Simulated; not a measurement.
# Transmission past a defect: zigzag graphene nanoribbon (N = 2, H edges), Pt in place of one edge or surface C, part 3 of 4

Aim: how much does this defect scatter, and at which energies?

DFT PBE, plane waves, PAW; relaxation of a wire's period (the session's first sound run).

So far. Step 2 (The relaxed wire): The cell's length comes to 2.463 Å with an absolute moment of 0.41 μB a cell. Step 3 (The perfect wire): At the computed energy nearest the Fermi level there are 0 spin-up and 0 spin-down channels.

## 4. Relaxing the junction

This step: DFT PBE, plane waves, PAW; relaxation of a junction in a wire, ends held.

System of this step: zigzag graphene nanoribbon (N = 2, H edges), Pt in place of one edge or surface C. The cell holds 54 atoms: 18 H, 35 C and 1 Pt. Its edges and angles: a = 11.980 Å, b = 7.000 Å, c = 22.165 Å, α = 90.0°, β = 90.0°, γ = 90.0°. Regions: held atoms, 36 atoms (12 H and 24 C); free atoms, 18 atoms (6 H, 11 C and 1 Pt). Vacuum lies along a and b. The structure's axis is c.

18 atoms at the defect are free to relax, while 36 stay where the perfect wire has them, so that the ends still repeat as a lead. The cutoff is set under the files' recommended one to save time.

Input file input.yaml:

```yaml
crystal:
  lattice:
    - [11.98, 0.0, 0.0]
    - [0.0, 7.0, 0.0]
    - [0.0, 0.0, 22.1654399468]
  atoms:
    - { symbol: H, position: [0.291327004, 0.5, 0.0] }
    - { symbol: C, position: [0.382536655, 0.5, 0.0], spin: 0.11 }
    - { symbol: C, position: [0.617463339, 0.5, 0.0], spin: -0.11 }
    - { symbol: H, position: [0.708672991, 0.5, 0.0] }
    - { symbol: C, position: [0.439001745, 0.5, 0.055555556], spin: -0.07 }
    - { symbol: C, position: [0.560998266, 0.5, 0.055555556], spin: 0.07 }
    - { symbol: H, position: [0.291327004, 0.5, 0.111111111] }
    - { symbol: C, position: [0.382536655, 0.5, 0.111111111], spin: 0.11 }
    - { symbol: C, position: [0.617463339, 0.5, 0.111111111], spin: -0.11 }
    - { symbol: H, position: [0.708672991, 0.5, 0.111111111] }
    - { symbol: C, position: [0.439001745, 0.5, 0.166666667], spin: -0.07 }
    - { symbol: C, position: [0.560998266, 0.5, 0.166666667], spin: 0.07 }
    - { symbol: H, position: [0.291327004, 0.5, 0.222222222] }
    - { symbol: C, position: [0.382536655, 0.5, 0.222222222], spin: 0.11 }
    - { symbol: C, position: [0.617463339, 0.5, 0.222222222], spin: -0.11 }
    - { symbol: H, position: [0.708672991, 0.5, 0.222222222] }
    - { symbol: C, position: [0.439001745, 0.5, 0.277777778], spin: -0.07 }
    - { symbol: C, position: [0.560998266, 0.5, 0.277777778], spin: 0.07 }
    - { symbol: H, position: [0.291327004, 0.5, 0.333333333] }
    - { symbol: C, position: [0.382536655, 0.5, 0.333333333], spin: 0.11 }
    - { symbol: C, position: [0.617463339, 0.5, 0.333333333], spin: -0.11 }
    - { symbol: H, position: [0.708672991, 0.5, 0.333333333] }
    - { symbol: C, position: [0.439001745, 0.5, 0.388888889], spin: -0.07 }
    - { symbol: C, position: [0.560998266, 0.5, 0.388888889], spin: 0.07 }
    - { symbol: H, position: [0.291327004, 0.5, 0.444444444] }
    - { symbol: Pt, position: [0.382536655, 0.571428571, 0.444444444], spin: 0.6 }
    - { symbol: C, position: [0.617463339, 0.5, 0.444444444], spin: -0.11 }
    - { symbol: H, position: [0.708672991, 0.5, 0.444444444] }
    - { symbol: C, position: [0.439001745, 0.5, 0.5], spin: -0.07 }
    - { symbol: C, position: [0.560998266, 0.5, 0.5], spin: 0.07 }
    - { symbol: H, position: [0.291327004, 0.5, 0.555555556] }
    - { symbol: C, position: [0.382536655, 0.5, 0.555555556], spin: 0.11 }
    - { symbol: C, position: [0.617463339, 0.5, 0.555555556], spin: -0.11 }
    - { symbol: H, position: [0.708672991, 0.5, 0.555555556] }
    - { symbol: C, position: [0.439001745, 0.5, 0.611111111], spin: -0.07 }
    - { symbol: C, position: [0.560998266, 0.5, 0.611111111], spin: 0.07 }
    - { symbol: H, position: [0.291327004, 0.5, 0.666666667] }
    - { symbol: C, position: [0.382536655, 0.5, 0.666666667], spin: 0.11 }
    - { symbol: C, position: [0.617463339, 0.5, 0.666666667], spin: -0.11 }
    - { symbol: H, position: [0.708672991, 0.5, 0.666666667] }
    - { symbol: C, position: [0.439001745, 0.5, 0.722222222], spin: -0.07 }
    - { symbol: C, position: [0.560998266, 0.5, 0.722222222], spin: 0.07 }
    - { symbol: H, position: [0.291327004, 0.5, 0.777777778] }
    - { symbol: C, position: [0.382536655, 0.5, 0.777777778], spin: 0.11 }
    - { symbol: C, position: [0.617463339, 0.5, 0.777777778], spin: -0.11 }
    - { symbol: H, position: [0.708672991, 0.5, 0.777777778] }
    - { symbol: C, position: [0.439001745, 0.5, 0.833333333], spin: -0.07 }
    - { symbol: C, position: [0.560998266, 0.5, 0.833333333], spin: 0.07 }
    - { symbol: H, position: [0.291327004, 0.5, 0.888888889] }
    - { symbol: C, position: [0.382536655, 0.5, 0.888888889], spin: 0.11 }
    - { symbol: C, position: [0.617463339, 0.5, 0.888888889], spin: -0.11 }
    - { symbol: H, position: [0.708672991, 0.5, 0.888888889] }
    - { symbol: C, position: [0.439001745, 0.5, 0.944444444], spin: -0.07 }
    - { symbol: C, position: [0.560998266, 0.5, 0.944444444], spin: 0.07 }
magnetization:
  spin_polarized: true
kpoints:
  mp_grid: { grid: [1, 1, 1] }
scf:
  occupations: { method: fermi_dirac, width: 0.1 }
hamiltonian:
  xc: pbe
relax:
  constraints:
    - { sites: [0, 1, 2, 3, 4, 5, 6, 7, 8, 9, 10, 11, 12, 13, 14, 15, 16, 17, 36, 37, 38, 39, 40, 41, 42, 43, 44, 45, 46, 47, 48, 49, 50, 51, 52, 53] }
  f_tol: 0.07
  max_steps: 30
basis:
  ecutwfc: "340 eV"
```

The run is started by

```console
dft run input.yaml --threads 4 --pin off --max-ram 16384MiB --backend cpu --events-out ev --progress --plain --runs-dir out
```

Numbers of over 12 decimals in the logs are rounded to 6 here.

The log of the run:

```text
[...]
Warning: crystal.symmetry: narrowed to the stabiliser of the relax constraints — unitary ops 2 → 1; lowered at sites 16, 17, 34, 35 (the operations that carried what is held of a site onto what its image site leaves free; the constrained walk keeps no symmetry that its constraints do not admit)
[...]
Crystal: 54 atoms, lattice volume = 1858.794 Å³
Basis set: ecut = 340 eV, 26487 PW (Γ), exchange–correlation on 150×90×270 points (8 copies of the dense FFT grid, shifted against one another)
Bands: 144, of which v1, the nominal top of the filled ones, is band 88 counted from 1 (87 counted from 0)
Symmetry: 1 space group operations
k-points: 1
[...]
Starting moments: Σ|m| = 3.73 μB on 36 of 54 sites
[...]
SCF iter   1: F=—  HF=-21226.084357 eV  |F-HF|=—  |Δ(HF+E_count)|=         —  Δρ=3.03e-2 (↑3.03e-2 ↓2.98e-2)  dr2=6.38e1  dr2_m=9.68e-2  M=-0.149 μB ∫|m|=1.144 μB  β_m=0.30  ethr=3.10e-3  ⟨swp⟩=5.5  Hψ=1273  notcnv=0  defer=62
[...]
spin=Collinear: LDOS preconditioning applied to the charge; magnetization (m = ρ↑ − ρ↓) channel mixes plain (no charge-response kernel on spin).
SCF iter   2: F=—  HF=-21405.298738 eV  |F-HF|=—  |Δ(HF+E_count)|=    1.79e2  Δρ=1.84e-2 (↑1.84e-2 ↓1.81e-2)  dr2=1.96e1  dr2_m=5.87e-2  M=-0.203 μB ∫|m|=1.117 μB  β_m=0.46  ethr=3.10e-3  ⟨swp⟩=3.0  Hψ=588  notcnv=0  defer=64
[...]
SCF iter  15: F=-21570.999574 eV  HF=-21570.999574 eV  |F-HF|=1.17e-8  |Δ(HF+E_count)|=   6.43e-7  Δρ=1.50e-6 (↑1.50e-6 ↓1.39e-6)  dr2=6.04e-8  dr2_m=2.88e-8  M=-0.327 μB ∫|m|=1.733 μB  ethr=1.34e-10  ⟨swp⟩=1.0  Hψ=921  notcnv=0
SCF 1 converged in 15 iterations: F = -21570.999574 eV  dr2 = 6.04e-8
[...]
relax step   1: F+E_penalty+E_count = -21570.99957397 eV  Δ(F+E_penalty+E_count) = +0.000e0 eV  max|allowed force component| = 2.751e1 eV/Å  Δτ_max = 0.0000 Å  (15 SCF iters, dr2 threshold 1.00e-4 eV, accepted)
[...]
SCF iter  11: F=-21580.135486 eV  HF=-21580.135486 eV  |F-HF|=1.54e-8  |Δ(HF+E_count)|=   1.51e-6  Δρ=4.67e-6 (↑4.67e-6 ↓4.35e-6)  dr2=5.87e-7  dr2_m=2.39e-7  M=-0.302 μB ∫|m|=1.814 μB  ethr=1.01e-9  ⟨swp⟩=1.0  Hψ=762  notcnv=0
SCF 2 converged in 11 iterations: F = -21580.135486 eV  dr2 = 5.87e-7
[...]
relax step   2: F+E_penalty+E_count = -21580.13548646 eV  Δ(F+E_penalty+E_count) = -9.136e0 eV  max|allowed force component| = 9.562e0 eV/Å  Δτ_max = 0.1947 Å  (11 SCF iters, dr2 threshold 1.00e-4 eV, accepted)
[...]
SCF iter  10: F=-21582.087346 eV  HF=-21582.087346 eV  |F-HF|=6.42e-7  |Δ(HF+E_count)|=   2.21e-8  Δρ=4.95e-6 (↑4.86e-6 ↓4.95e-6)  dr2=1.42e-6  dr2_m=1.99e-7  M=-0.190 μB ∫|m|=2.510 μB  ethr=6.53e-9  ⟨swp⟩=2.0  Hψ=760  notcnv=0
SCF 3 converged in 10 iterations: F = -21582.087346 eV  dr2 = 1.42e-6
relax step   3: F+E_penalty+E_count = -21582.08734558 eV  Δ(F+E_penalty+E_count) = -1.952e0 eV  max|allowed force component| = 2.943e0 eV/Å  Δτ_max = 0.1953 Å  (10 SCF iters, dr2 threshold 1.00e-4 eV, accepted)
[... from here on, the SCF cycles and remarks between the steps are left out ...]
relax step   4: F+E_penalty+E_count = -21582.68174961 eV  Δ(F+E_penalty+E_count) = -5.944e-1 eV  max|allowed force component| = 1.088e0 eV/Å  Δτ_max = 0.1946 Å  (12 SCF iters, dr2 threshold 1.00e-4 eV, accepted)
relax step   5: F+E_penalty+E_count = -21582.96983233 eV  Δ(F+E_penalty+E_count) = -2.881e-1 eV  max|allowed force component| = 5.551e-1 eV/Å  Δτ_max = 0.1951 Å  (9 SCF iters, dr2 threshold 1.00e-4 eV, accepted)
relax step   6: F+E_penalty+E_count = -21583.16171060 eV  Δ(F+E_penalty+E_count) = -1.919e-1 eV  max|allowed force component| = 4.259e-1 eV/Å  Δτ_max = 0.1978 Å  (10 SCF iters, dr2 threshold 4.21e-5 eV, accepted)
relax step   7: F+E_penalty+E_count = -21583.28943424 eV  Δ(F+E_penalty+E_count) = -1.277e-1 eV  max|allowed force component| = 3.822e-1 eV/Å  Δτ_max = 0.2000 Å  (8 SCF iters, dr2 threshold 4.72e-5 eV, accepted)
relax step   8: F+E_penalty+E_count = -21583.41015194 eV  Δ(F+E_penalty+E_count) = -1.207e-1 eV  max|allowed force component| = 4.038e-1 eV/Å  Δτ_max = 0.1968 Å  (11 SCF iters, dr2 threshold 8.60e-5 eV, accepted)
relax step   9: F+E_penalty+E_count = -21583.54492077 eV  Δ(F+E_penalty+E_count) = -1.348e-1 eV  max|allowed force component| = 4.743e-1 eV/Å  Δτ_max = 0.1957 Å  (11 SCF iters, dr2 threshold 1.00e-4 eV, accepted)
relax step  10: F+E_penalty+E_count = -21583.61270279 eV  Δ(F+E_penalty+E_count) = -6.778e-2 eV  max|allowed force component| = 3.140e-1 eV/Å  Δτ_max = 0.1966 Å  (7 SCF iters, dr2 threshold 1.00e-4 eV, accepted)
relax step  11: F+E_penalty+E_count = -21583.64704473 eV  Δ(F+E_penalty+E_count) = -3.434e-2 eV  max|allowed force component| = 2.386e-1 eV/Å  Δτ_max = 0.1886 Å  (6 SCF iters, dr2 threshold 4.32e-5 eV, accepted)
relax step  12: F+E_penalty+E_count = -21583.65418103 eV  Δ(F+E_penalty+E_count) = -7.136e-3 eV  max|allowed force component| = 1.081e-1 eV/Å  Δτ_max = 0.0900 Å  (5 SCF iters, dr2 threshold 2.50e-5 eV, accepted)
relax step  13: F+E_penalty+E_count = -21583.65930330 eV  Δ(F+E_penalty+E_count) = -5.122e-3 eV  max|allowed force component| = 3.753e-2 eV/Å  Δτ_max = 0.2000 Å  (10 SCF iters, accepted)
relax step  14: F+E_penalty+E_count = -21583.66457995 eV  Δ(F+E_penalty+E_count) = -5.277e-3 eV  max|allowed force component| = 7.384e-2 eV/Å  Δτ_max = 0.1950 Å  (10 SCF iters, accepted)
relax step  15: F+E_penalty+E_count = -21583.67182388 eV  Δ(F+E_penalty+E_count) = -7.244e-3 eV  max|allowed force component| = 9.158e-2 eV/Å  Δτ_max = 0.1942 Å  (10 SCF iters, accepted)
relax step  16: F+E_penalty+E_count = -21583.68031901 eV  Δ(F+E_penalty+E_count) = -8.495e-3 eV  max|allowed force component| = 1.159e-1 eV/Å  Δτ_max = 0.1963 Å  (6 SCF iters, dr2 threshold 8.39e-6 eV, accepted)
relax step  17: F+E_penalty+E_count = -21583.69058928 eV  Δ(F+E_penalty+E_count) = -1.027e-2 eV  max|allowed force component| = 1.416e-1 eV/Å  Δτ_max = 0.1965 Å  (9 SCF iters, dr2 threshold 1.34e-5 eV, accepted)
relax step  18: F+E_penalty+E_count = -21583.70233918 eV  Δ(F+E_penalty+E_count) = -1.175e-2 eV  max|allowed force component| = 1.609e-1 eV/Å  Δτ_max = 0.1955 Å  (9 SCF iters, dr2 threshold 2.00e-5 eV, accepted)
relax step  19: F+E_penalty+E_count = -21583.71538834 eV  Δ(F+E_penalty+E_count) = -1.305e-2 eV  max|allowed force component| = 1.702e-1 eV/Å  Δτ_max = 0.1922 Å  (6 SCF iters, dr2 threshold 2.59e-5 eV, accepted)
[...]
SCF converged after 10 iterations
Magnetization: -0.3455 μB (87.8272 up, 88.1728 down)
Absolute magnetization: 3.2426 μB (∫|ρ↑−ρ↓|, with the PAW one-centre terms)
[...]
Per-site moments (μB) at R_I (Å): [(-0.00135669, 0.450735), (0.035699, 0.450735), (-0.033760, 0.450735), (0.00130657, 0.450735), (-0.024195, 0.579554), (0.019751, 0.579554), (-0.00117932, 0.450735), (0.030946, 0.450735), (-0.033886, 0.450735), (0.00131032, 0.450735), (-0.021694, 0.579554), (0.020805, 0.579554), (-0.000878842, 0.450735), (0.022747, 0.450735), (-0.034215, 0.450735), (0.00131998, 0.450735), (-0.019382,  [...]
Free energy (F): -21583.794215 eV
[...]
Internal energy: -21583.522391 eV  (E = F + TS)
E sigma→0 (E₀):  -21583.658303 eV
Entropy (-TS):   -0.271824 eV (-5.034 meV/atom)
Fermi energy:    -1.942488 eV
[...]
--- Forces (eV/Å), atoms counted from 1 ---
  atom   1  H     -0.04708818    -0.00003905     0.00065596
  atom   2  C     -0.05353023    -0.00249013    -0.00832517
  atom   3  C      0.05036698    -0.00120860     0.01456202
  atom   4  H      0.04975029     0.00000833     0.00007635
  atom   5  C      0.06819467     0.00397956     0.01018422
  atom   6  C     -0.06438597     0.00333179    -0.02693281
  atom   7  H     -0.04537879    -0.00169540     0.00340091
  atom   8  C     -0.02931791     0.01735651     0.03728994
  atom   9  C      0.06168880     0.01110396     0.03320206
  atom  10  H      0.05013893    -0.00108600    -0.00018769
  atom  11  C      0.10370763    -0.05667978    -0.10024711
  atom  12  C     -0.12252223    -0.04350489    -0.06512156
  atom  13  H     -0.03707247     0.04299333     0.00891191
  atom  14  C      0.07447698    -0.23861799     0.17345045
  atom  15  C      0.11802764    -0.16859836     0.15823362
  atom  16  H      0.05143162     0.03022529     0.00127636
  atom  17  C     -0.01141151     0.20126072    -0.75025125
  atom  18  C     -0.25997990     0.22596541     0.18240802
  atom  19  H     -0.00004196     0.00410859    -0.00207155
  atom  20  C      0.00439420    -0.00366476    -0.01718425
  atom  21  C      0.00079045     0.00035568     0.00385271
  atom  22  H     -0.00071397    -0.00266029    -0.00119334
  atom  23  C      0.00010095    -0.00695933     0.01215998
  atom  24  C      0.00029391     0.01263152    -0.00086524
  atom  25  H      0.02578992    -0.03037583    -0.00468972
  atom  26  Pt     0.04232196     0.00201177     0.06819588
  atom  27  C      0.00652823    -0.01013853    -0.00482025
  atom  28  H     -0.00423372    -0.00194730     0.00124206
  atom  29  C     -0.04640371     0.01590758    -0.03096135
  atom  30  C     -0.00493459     0.02482234    -0.00410014
  atom  31  H      0.00310802     0.01108782    -0.00011229
  atom  32  C      0.00362439    -0.00070705    -0.01029118
  atom  33  C     -0.00434169    -0.00550178     0.00224236
  atom  34  H     -0.00232086    -0.00246607    -0.00113445
  atom  35  C     -0.00436840     0.00415909    -0.00284586
  atom  36  C     -0.00370817     0.00072103    -0.00476718
  atom  37  H     -0.03449324     0.00142409    -0.01250858
  atom  38  C     -0.11007410     0.07991064     0.27535249
  atom  39  C      0.08924190     0.13885824    -0.13547747
  atom  40  H      0.04834490    -0.01993010    -0.01114682
  atom  41  C      0.09248439    -0.11984781     0.21657805
  atom  42  C     -0.12223575    -0.08155835     0.05994341
  atom  43  H     -0.04561593    -0.00189505    -0.00372545
  atom  44  C     -0.01541107    -0.02153047    -0.07381811
  atom  45  C      0.06028184    -0.02449838    -0.00727570
  atom  46  H      0.05025772    -0.00094803     0.00039715
  atom  47  C      0.07033736     0.00813549     0.01562324
  atom  48  C     -0.06788689     0.00574291     0.00543940
  atom  49  H     -0.04708504     0.00023319    -0.00083846
  atom  50  C     -0.05131531     0.00205833    -0.01047932
  atom  51  C      0.05065901     0.00287145     0.01023685
  atom  52  H      0.04983293     0.00024597     0.00027814
  atom  53  C      0.05807289    -0.00176223     0.00784096
  atom  54  C     -0.04837198    -0.00120418    -0.01167425
  max |Σ_I F_I| component: 1.20e-5 eV/Å
--- Relaxed structure (26 steps of the walk, 26 accepted, 0 SCFs on fresh bases) ---
  F+E_penalty+E_count = -21583.79421480 eV   max|allowed force component| = 6.820e-2 eV/Å
  atoms:
    - { symbol: H, position: [0.291327004, 0.500000, -5.5555540235047375e-11] }
    - { symbol: C, position: [0.382536655, 0.500000, -5.5555540235047375e-11] }
    - { symbol: C, position: [0.617463339, 0.500000, -5.5555540235047375e-11] }
    - { symbol: H, position: [0.708672991, 0.500000, -5.5555540235047375e-11] }
    - { symbol: C, position: [0.439002, 0.500000, 0.055556] }
    - { symbol: C, position: [0.560998266, 0.500000, 0.055556] }
    - { symbol: H, position: [0.291327004, 0.500000, 0.111111] }
    - { symbol: C, position: [0.382536655, 0.500000, 0.111111] }
    - { symbol: C, position: [0.617463339, 0.500000, 0.111111] }
    - { symbol: H, position: [0.708672991, 0.500000, 0.111111] }
    - { symbol: C, position: [0.439002, 0.500000, 0.166667] }
    - { symbol: C, position: [0.560998266, 0.500000, 0.166667] }
    - { symbol: H, position: [0.291327004, 0.500000, 0.222222] }
    - { symbol: C, position: [0.382536655, 0.500000, 0.222222] }
    - { symbol: C, position: [0.617463339, 0.500000, 0.222222] }
    - { symbol: H, position: [0.708672991, 0.500000, 0.222222] }
    - { symbol: C, position: [0.439002, 0.500000, 0.277778] }
    - { symbol: C, position: [0.560998266, 0.500000, 0.277778] }
    - { symbol: H, position: [0.288650, 0.533250, 0.330107] }
    - { symbol: C, position: [0.379767, 0.524675, 0.332201] }
    - { symbol: C, position: [0.615396, 0.512926, 0.334111] }
    - { symbol: H, position: [0.706629, 0.506895, 0.335782] }
    - { symbol: C, position: [0.435064, 0.563418, 0.385419] }
    - { symbol: C, position: [0.555621, 0.540027, 0.388314] }
    - { symbol: H, position: [0.264318, 0.895688, 0.442267] }
    - { symbol: Pt, position: [0.343869, 0.699051, 0.443497] }
    - { symbol: C, position: [0.610682, 0.538667, 0.444603] }
    - { symbol: H, position: [0.701155, 0.516399, 0.444788] }
    - { symbol: C, position: [0.435069, 0.572378, 0.503824] }
    - { symbol: C, position: [0.555523, 0.547364, 0.500784] }
    - { symbol: H, position: [0.288849, 0.547011, 0.559440] }
    - { symbol: C, position: [0.379966, 0.538171, 0.557406] }
    - { symbol: C, position: [0.615121, 0.523376, 0.555121] }
    - { symbol: H, position: [0.706307, 0.515438, 0.553623] }
    - { symbol: C, position: [0.439006, 0.511574, 0.611990] }
    - { symbol: C, position: [0.560489, 0.510742, 0.611312] }
    - { symbol: H, position: [0.291327004, 0.500000, 0.666667] }
    - { symbol: C, position: [0.382536655, 0.500000, 0.666667] }
    - { symbol: C, position: [0.617463339, 0.500000, 0.666667] }
    - { symbol: H, position: [0.708672991, 0.500000, 0.666667] }
    - { symbol: C, position: [0.439002, 0.500000, 0.722222] }
    - { symbol: C, position: [0.560998266, 0.500000, 0.722222] }
    - { symbol: H, position: [0.291327004, 0.500000, 0.777778] }
    - { symbol: C, position: [0.382536655, 0.500000, 0.777778] }
    - { symbol: C, position: [0.617463339, 0.500000, 0.777778] }
    - { symbol: H, position: [0.708672991, 0.500000, 0.777778] }
    - { symbol: C, position: [0.439002, 0.500000, 0.833333] }
    - { symbol: C, position: [0.560998266, 0.500000, 0.833333] }
    - { symbol: H, position: [0.291327004, 0.500000, 0.888889] }
    - { symbol: C, position: [0.382536655, 0.500000, 0.888889] }
    - { symbol: C, position: [0.617463339, 0.500000, 0.888889] }
    - { symbol: H, position: [0.708672991, 0.500000, 0.888889] }
    - { symbol: C, position: [0.439002, 0.500000, 0.944444] }
    - { symbol: C, position: [0.560998266, 0.500000, 0.944444] }
```

Elapsed: 5.5 min, on 4 threads of Arm Neoverse V1, shared host; peak memory 1.6 GiB.

The steps of the relaxation (22 of 26):

```
step  energy less that of the first step (eV)  largest force component (eV/Å)
   1                                   0.0000                         27.5073
   2                                  -9.1359                          9.5619
   3                                 -11.0878                          2.9429
   5                                 -11.9703                          0.5551
   6                                 -12.1621                          0.4259
   7                                 -12.2899                          0.3822
   8                                 -12.4106                          0.4038
   9                                 -12.5453                          0.4743
  11                                 -12.6475                          0.2386
  12                                 -12.6546                          0.1081
  13                                 -12.6597                          0.0375
  14                                 -12.6650                          0.0738
  15                                 -12.6722                          0.0916
  16                                 -12.6807                          0.1159
  18                                 -12.7028                          0.1609
  19                                 -12.7158                          0.1702
  20                                 -12.7327                          0.0784
  21                                 -12.7430                          0.2112
  22                                 -12.7603                          0.1053
  24                                 -12.7829                          0.0518
  25                                 -12.7903                          0.0684
  26                                 -12.7946                          0.0682
```

The atoms that moved most (Å):

```
atom      dx     dy      dz  length
 H25  -0.324  2.770  -0.048   2.789
Pt26  -0.463  0.893  -0.021   1.007
 C29  -0.047  0.507   0.085   0.516
 C23  -0.047  0.444  -0.077   0.453
 H31  -0.030  0.329   0.086   0.341
 C30  -0.066  0.332   0.017   0.338
 C24  -0.064  0.280  -0.013   0.288
 C27  -0.081  0.271   0.004   0.283
```

This step gave:

| Item | Value |
| --- | --- |
| energy at zero smearing | -21583.6583 eV |
| total moment | -0.3455 μB |
| absolute moment | 3.243 μB |

The largest force component on a free atom ends at 0.068 eV/Å, under the limit of 0.07. Pt ends nearest to H at 1.67 Å, C at 1.94 Å and C at 1.94 Å. 2 atoms of the wire itself, hydrogen apart, moved by over 0.45 Å, up to 0.52 Å.

(Continued in part 4 of 4.)

[Logs are printed without paths, hosts, clocks, repeated set-up lines and the standing remarks that a program may print on its own settings, such as how far it seeks lower states.]

[Hosts, paths, dates, database ids (printed as entryN), source tags and the programs' standing remarks are cut or masked in the printed files.]
